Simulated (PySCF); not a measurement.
Mean harmonic wavenumber (cm⁻¹) of eight silicon and germanium compounds: PBE-D3(BJ) beside B3LYP-D3(BJ), computed with PySCF for isolated molecules in the bases named; differences from unrounded values. The eight are the first of their class met in an unordered collection, after screening for sound electronic states; none was chosen by its value. Each level has its own optimised geometry.

```csv
molecule,basis,B3LYP-D3(BJ),PBE-D3(BJ),difference
"C3H4ClFSi, SMILES FC=C=C([SiH3])Cl",def2-SVP,1012,978,-33
"C3H6O2Si, SMILES C1([C@H](O[SiH2]1)C)=O",def2-SVP,1242,?,?
"Si(F)2(OH)(SeH) (F2H2OSeSi), SMILES O[Si](F)(F)[SeH]",def2-SVP,846,823,-22
"C₃H₆ClFSi, SMILES F[SiH2]/C=C(\Cl)C",def2-SVP,1187,?,?
"Ge(H)(Br)2(Me) (CH4Br2Ge), SMILES [CH3][GeH]([Br])[Br]",def2-SVP,1130,?,?
"C₃H₇NOSi, SMILES C[C@@H](C#N)[SiH2]O",def2-SVP,1272,1237,-36
"C3H9ClOSi, SMILES CC[Si@](C)(O)Cl",def2-SVP,1331,1298,-33
"C2H9ClOSi2, SMILES O([SiH2][SiH2]Cl)CC",def2-SVP,1200,1164,-35
```

Task: Fill in the missing entries. (Estimate from the structure and the level; the computed values follow.)

Result: 
- Ge(H)(Br)2(Me) (CH4Br2Ge), SMILES [CH3][GeH]([Br])[Br], PBE-D3(BJ): 1101
- Ge(H)(Br)2(Me) (CH4Br2Ge), SMILES [CH3][GeH]([Br])[Br], difference: -29
- C3H6O2Si, SMILES C1([C@H](O[SiH2]1)C)=O, PBE-D3(BJ): 1202
- C3H6O2Si, SMILES C1([C@H](O[SiH2]1)C)=O, difference: -40
- C₃H₆ClFSi, SMILES F[SiH2]/C=C(\Cl)C, PBE-D3(BJ): 1153
- C₃H₆ClFSi, SMILES F[SiH2]/C=C(\Cl)C, difference: -35

PBE-D3(BJ) lies below B3LYP-D3(BJ) in 8 and above it in 0 of the eight; the mean signed difference is -33 and the largest -40 cm⁻¹.
